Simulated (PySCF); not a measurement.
Precursor series Zr Cl-OH. Gas-phase values, no solvent. One relaxed conformer stands for each flexible species; it need not be the lowest.

Calculation: TPSSh-D3(BJ)/def2-TZVP // PBE-D3(BJ)/def2-SVP (PySCF 2.14.0). 

| species | charge on the central atom (Mulliken) (e) | mean distance from the central atom to its bonded neighbours (Å) |
|---|---|---|
| 0 of 4 Cl replaced by OH ([Zr(Cl)4]) | 1.38 | 2.334 |
| 1 of 4 Cl replaced by OH | 1.52 | 2.238 |
| 2 of 4 Cl replaced by OH ([Zr(Cl)2(OH)2]) | 1.64 | 2.141 |
| 3 of 4 Cl replaced by OH | 1.74 | 2.041 |
| 4 of 4 Cl replaced by OH ([Zr(OH)4]) | 1.85 | 1.939 |
